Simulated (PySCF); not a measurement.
Gas-phase reaction: Al(CH₃)Cl₂ + 2 F = Al(CH₃)F₂ + 2 Cl

Method: PySCF energies plus ideal-gas RRHO corrections (1 bar). † marks an energy on the PBE0/def2-TZVP geometry and frequencies. MP2 freezes the core. Open shells (unrestricted): F (multiplicity 2, electronic degeneracy 6), Cl (multiplicity 2, electronic degeneracy 6); the rest are closed-shell singlets. Spin-orbit splitting is ignored; it lowers the true energy and changes the entropy of F, Cl. Methyl groups turn as free rotors in Al(CH₃)Cl₂, Al(CH₃)F₂. Al(CH₃)Cl₂, Al(CH₃)F₂: computed as isolated molecules; such fragments, hydroxides, amides, oligomers or adducts are transient or little studied in the gas. MP2 isn't extrapolated to the basis-set limit; its ΔH°(298 K) is -336.3 kJ in def2-SVP and -346.1 kJ in def2-TZVPP. The harmonic model lacks anharmonicity and excited electronic states, which grow with temperature; levels with a mode under 35 cm⁻¹ are left out.

ΔH° and ΔS° at 298 K: BLYP/def2-TZVP† -361 kJ, -9 J/K; M06-2X/def2-TZVP† -314 kJ, -9 J/K; MP2/def2-TZVPP† -346 kJ, -9 J/K; PBE0/def2-QZVP† -301 kJ, -9 J/K; ωB97X-V/def2-TZVP† -308 kJ, -9 J/K.

Problem. With the heat capacities included, give log10 K (1 bar) at 600, 800, 1200, 1600, 2500 K from BLYP/def2-TZVP†, M06-2X/def2-TZVP†, MP2/def2-TZVPP†, PBE0/def2-QZVP†, ωB97X-V/def2-TZVP†.

Solution. 
```tsv
T (K)	BLYP/def2-TZVP†	M06-2X/def2-TZVP†	MP2/def2-TZVPP†	PBE0/def2-QZVP†	ωB97X-V/def2-TZVP†
600	30.9	26.8	29.6	25.7	26.3
800	23.0	19.9	22.1	19.1	19.6
1200	15.1	13.1	14.5	12.5	12.8
1600	11.2	9.6	10.7	9.2	9.4
2500	6.9	5.9	6.6	5.6	5.8
```
